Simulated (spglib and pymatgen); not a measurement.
This cell was written in a non-standard basis with a shifted origin.

```xyz
38
Lattice="-5.2532 15.7596 -5.2532 -5.2532 -5.2532 5.2532 5.2532 -5.2532 5.2532" Properties=species:S:1:pos:R:3 pbc="T T T"
Bi    -5.3929    -1.5033     3.5829
Bi    -0.1397     7.2202     0.1127
Bi     0.7040     1.1233     2.7393
Bi    -2.7663     9.8468    -2.5139
Bi    -7.1758     9.0031     0.1127
Bi    -4.5492     4.5936     0.9563
Bi    -1.9226    -3.2862     3.5829
Bi    -2.7663     1.1233     0.9563
Ge    -4.9711     5.4850     4.4744
Ge    -1.0312     4.1717     1.8478
Ge     1.5954    -2.3948     3.1611
Ge    -1.0312    -3.7081     7.1010
Ge    -2.3445     0.2318     4.4744
Ge    -3.6578     8.1116     0.5345
O      0.2797     3.2697     2.5938
O     -2.3469     7.3657     1.4366
O     -3.2465     1.5427     5.2204
O     -1.4424     0.9778     3.1635
O     -4.4037     6.8008    -0.3676
O     -9.3222     9.4274    -0.0328
O     -4.9686     8.8576     1.4366
O     -0.2852     5.0738     0.5369
O     -1.4424    -0.5141     5.7853
O     -2.9118     9.4225    -0.3676
O     -1.7771     5.0738     3.1587
O     -1.7771    -4.6102     5.7901
O     -7.5952     2.4472     2.5938
O      0.2797    -2.8060     6.3551
O     -0.6199     0.9778     0.5321
O     -2.3420     3.2697     1.1019
O      2.3414    -3.7057     4.0632
O     -2.3469    -6.9020     7.5122
O     -3.2465    -1.0791     3.7285
O     -5.8731     4.7391     3.1635
O     -4.9686    12.6189    -2.9942
O      1.1842    -8.9637     8.9817
O     -5.5384     0.6431     3.1587
O      0.8495    -1.0839     4.0632
```

What is the symmetry of this crystal? Give space group, standard cell and sites.

Cubic, point group -43m, Pearson symbol cI76; the primitive cell holds 38 atoms. Sites, in one of the equivalent choices of origin:

Space group I-43d (No. 220); a = 10.506 Å, b = 10.506 Å, c = 10.506 Å, α = 90.00°, β = 90.00°, γ = 90.00°

```
atom  site  symmetry       x       y       z
----  ----  --------  ------  ------  ------
Ge     12b      -4..  0.1250  0.5000  0.2500
Bi     16c       .3.  0.1652  0.1652  0.1652
O      48e         1  0.0391  0.3752  0.1790
```

The structure is the DFT-relaxed one (GGA, GGA+U or r2SCAN) of Materials Project entry mp-23560. Analysis: spglib and pymatgen, 0.01 Å.
